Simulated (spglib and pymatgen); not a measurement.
K₃AgSn₃Se₈: tetragonal, a = 8.3149 Å, b = 8.3149 Å, c = 13.6820 Å, α = 90.00°, β = 90.00°, γ = 90.00°.

Q: Compute d for (101) and (1 3 -1) and their interplanar angle.

A: d(101) = 7.106 Å, d(1 3 -1) = 2.582 Å, angle between normals 80.4°; both lie in the zone [-3 2 3].

Q: Give the spacings of the planes (2 2 -1) and (123) and the angle between them.

A: d(2 2 -1) = 2.874 Å, d(123) = 2.882 Å, angle between normals 54.1°; both lie in the zone [8 -7 2].

Q: Compute d for (3 0 -1) and (3 1 -2) and their interplanar angle.

A: d(3 0 -1) = 2.716 Å, d(3 1 -2) = 2.454 Å, angle between normals 20.1°; both lie in the zone [133].

The structure is the DFT-relaxed one (GGA, GGA+U or r2SCAN) of Materials Project entry mp-571594. (spglib and pymatgen; tolerance 0.01 Å.)
